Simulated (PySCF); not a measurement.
Gas-phase reaction: 4 SiH4 + C4H8 (trans-2-butene) = 4 CH3SiH3

Energies from PySCF (xtb for GFN2), thermal terms from the rigid-rotor harmonic-oscillator model, ideal gas at 1 bar. † marks an energy on the PBE0/def2-TZVP geometry and frequencies; other levels use their own. MP2 freezes the core. 6-31G* has spherical d functions here. All species are closed-shell singlets. B3LYP is the form with VWN-RPA correlation. MP2 isn't extrapolated to the basis-set limit; its ΔH°(298 K) is -193.7 kJ in def2-SVP and -228.9 kJ in def2-TZVPP. The harmonic model lacks anharmonicity and excited electronic states, which grow with temperature; levels with a mode under 35 cm⁻¹ are left out. Internal rotation in C4H8 (trans-2-butene), CH3SiH3 is treated as a harmonic vibration of one conformer, which makes the entropy rough.

```tsv
level	ΔE electronic, kJ	ΔH°(298 K), kJ	ΔS°(298 K), J/K	ΔG°(2000 K), kJ
B3LYP/6-31G*	-215	-189	-88	-35
B3LYP/def2-TZVP†	-222	-198	-89	-45
GFN2-xTB	-28	1	-87	158
HF/6-31G*	-206	-182	-89	-29
HF/def2-TZVP†	-207	-182	-89	-29
M06-2X/def2-TZVP†	-251	-226	-89	-73
MP2/def2-SVP†	-219	-194	-89	-41
r2SCAN/def2-TZVP†	-256	-232	-89	-79
LDA/def2-TZVP†	-267	-242	-89	-89
ωB97M-V/def2-TZVP†	-251	-226	-89	-73
```
ΔH° is lowest at LDA/def2-TZVP† and highest at GFN2-xTB. No reference value is set beside these.
